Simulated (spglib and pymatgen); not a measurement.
Space group Immm (No. 71); a = 4.5717 Å, b = 7.4000 Å, c = 15.2885 Å, α = β = γ = 90.00°

| atom | site | symmetry | x | y | z |
|---|---|---|---|---|---|
| Ho | 4j | mm2 | 0.0000 | 0.5000 | 0.1266 |
| Ho | 2a | mmm | 0.0000 | 0.0000 | 0.0000 |
| Ag | 8l | m.. | 0.0000 | 0.3018 | 0.3281 |
| Sn | 4h | m2m | 0.0000 | 0.1972 | 0.5000 |
| Sn | 4i | mm2 | 0.0000 | 0.0000 | 0.2151 |

### Question
Describe the stacking of atomic layers parallel to (001) and the surface mesh of an ideal cut.

### Answer
Surface mesh 4.572 Å × 7.400 Å, angle 90.0°, area 33.83 Å². The stacking repeats (up to a lateral shift) every 7.644 Å. Layers (atoms within 0.1 Å grouped), per mesh:

```
layer  height (Å)   atoms  gap to next (Å)
-----  ----------  ------  ---------------
1            0.00  Ho Sn2             1.94
2            1.94      Ho             0.69
3            2.63     Ag2             0.66
4            3.29      Sn             1.07
5            4.35      Sn             0.66
6            5.02     Ag2             0.69
7            5.71      Ho             1.94
```

Structure: Materials Project mp-567670, relaxed with DFT. (spglib and pymatgen; tolerance 0.01 Å.)
